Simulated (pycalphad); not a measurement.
Computed with pycalphad from the COST 507 light-alloy database (1999), at 1 atm. No gas phase is included, though pure Zn would boil below 1450 K. The database dates from 1999; later assessments differ in places, in temperatures and in the compounds included. Diffusion is slow at the low end, where real alloys seldom reach equilibrium.

Q: How does the equilibrium phase assembly of Cu-0.08Zn (at.%) change on cooling from 1450 K to 370 K?

A: 
| T (K) | phases above | phases below |
|---|---|---|
| 1357.5 | liquid | fcc + liquid |
| 1357.4 | fcc + liquid | fcc |
Changes were sought between steps of 40 K, so a narrower field can be missed.
